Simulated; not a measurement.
A working input for CsCuI3 (P1, 10 atoms in the cell) (DFT, PBE, plane waves, default PAW files):

Input for the program:
```yaml
# CsCuI3
crystal:
  lattice:
    - [7.878414, 0.000000, 0.000000]
    - [-3.939207, 6.822907, 0.000000]
    - [0.000000, 0.000000, 6.730937]
  atoms:
    - { symbol: Cs, position: [0.330306, 0.667436, 0.746243] }
    - { symbol: Cs, position: [0.666485, 0.316130, 0.249818] }
    - { symbol: Cu, position: [-0.005533, -0.012462, -0.009357] }
    - { symbol: Cu, position: [-0.005151, 0.000849, 0.509782] }
    - { symbol: I, position: [0.153524, 0.302136, 0.252141] }
    - { symbol: I, position: [0.706613, 0.859495, 0.254783] }
    - { symbol: I, position: [0.140834, 0.856628, 0.246586] }
    - { symbol: I, position: [0.858278, 0.716173, 0.739406] }
    - { symbol: I, position: [0.298677, 0.148591, 0.756132] }
    - { symbol: I, position: [0.855966, 0.145021, 0.754464] }
kpoints:
  mp_grid: { grid: [2, 2, 2], shift: [0.5, 0.5, 0.5] }
hamiltonian:
  xc: pbe
  pseudopotentials: { kind: paw }
scf:
  occupations: { method: fermi_dirac, width: 0.136 }
output:
  forces: true
  eigenvalues: true
  stress: true
```

The run converged in 11 iterations: free energy E − TS (on the zero of these files) -69674.3377 eV; pressure 6.05 GPa; largest force (vector length) 2.973 eV/Å. Each of these slips is then made, one at a time:

(1)
```diff
-  occupations: { method: fermi_dirac, width: 0.136 }
+  occupations: { method: gaussian, width: 0.68 }
```

(2)
```diff
+  max_iter: 4
```

How does each altered input end?


(1) A smearing width that is far too large. The run converged in 10 iterations without an error; against the sound input the free energy goes down by 52.9 meV/atom, the pressure goes from 6.05 to 6.19 GPa and the largest force goes from 2.973 to 2.993 eV/Å.

(2) An iteration limit that is too low. The run ended unconverged after 4 iterations.
```
did not converge after 4 iterations: dr2 = 4.27e-4 (threshold 1.00e-7), under the density mixer `msr1`, which `scf.mixing.algorithm: auto` chose by the deck's other keys (type `scf.mixing.algorithm: msr1` to keep it); raise `scf.max_iter`, which need not help a stalled SCF, or adjust the mixing (`scf.mixing`) or, under a smearing, its width (`scf.o [...]
```

The starting cell was generated: these elements placed on a structure prototype, without a prior relaxation; it need not be a known phase or ordering of this composition. Its atoms were displaced at random. Spin polarisation is off. In the base run, with a pressure of about 6 GPa the cell is away from its equilibrium volume at this level. In the base run, forces exceed 1 eV/Å. The program's pressure includes its estimate of the finite-basis (Pulay) stress. A gap is left out here, as mesh or smearing make it unsure.

Left out of this page: 3 runs of the series outside the window shown, repeating another row's setting, or not comparable; 1 run of the series stopped by limits of time or memory.
